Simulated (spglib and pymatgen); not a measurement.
## LaAlAu in Pnma

```cif
data_Al4Au4La4
_chemical_formula_sum 'La4 Al4 Au4'
_space_group_name_H-M_alt 'Pnma'
_space_group_IT_number 62
_space_group_name_Hall '-P 2ac 2n'
_cell_length_a 7.78029
_cell_length_b 4.69567
_cell_length_c 7.54780
_cell_angle_alpha 90.000
_cell_angle_beta 90.000
_cell_angle_gamma 90.000
loop_
_space_group_symop_operation_xyz
  'x, y, z'
  '-x, -y, -z'
  '-x+1/2, -y, z+1/2'
  'x+1/2, y, -z+1/2'
  'x+1/2, -y+1/2, -z+1/2'
  '-x+1/2, y+1/2, z+1/2'
  '-x, y+1/2, -z'
  'x, -y+1/2, z'
loop_
_atom_site_label
_atom_site_type_symbol
_atom_site_symmetry_multiplicity
_atom_site_Wyckoff_symbol
_atom_site_fract_x
_atom_site_fract_y
_atom_site_fract_z
_atom_site_occupancy
La1 La 4 c 0.01586 0.25000 0.31444 1
Al1 Al 4 c 0.17147 0.25000 0.91440 1
Au1 Au 4 c 0.18667 0.75000 0.09260 1
```

**Question.** How many optical modes are there at Γ, of which symmetry, and which show in IR and Raman spectra?

**Answer.** Point group mmm, 12 atoms in the primitive cell, 36 modes. Γ = 6Ag + 3B1g + 6B2g + 3B3g + 3Au + 6B1u + 3B2u + 6B3u. Acoustic: B1u + B2u + B3u. IR active: 5B1u + 2B2u + 5B3u. Raman active: 6Ag + 3B1g + 6B2g + 3B3g. Silent: 3Au. (Labels as in phonopy's character tables, standard setting.)

The structure is the DFT-relaxed one (GGA, GGA+U or r2SCAN) of Materials Project entry mp-1101778. Worked out with spglib and pymatgen to 0.01 Å.
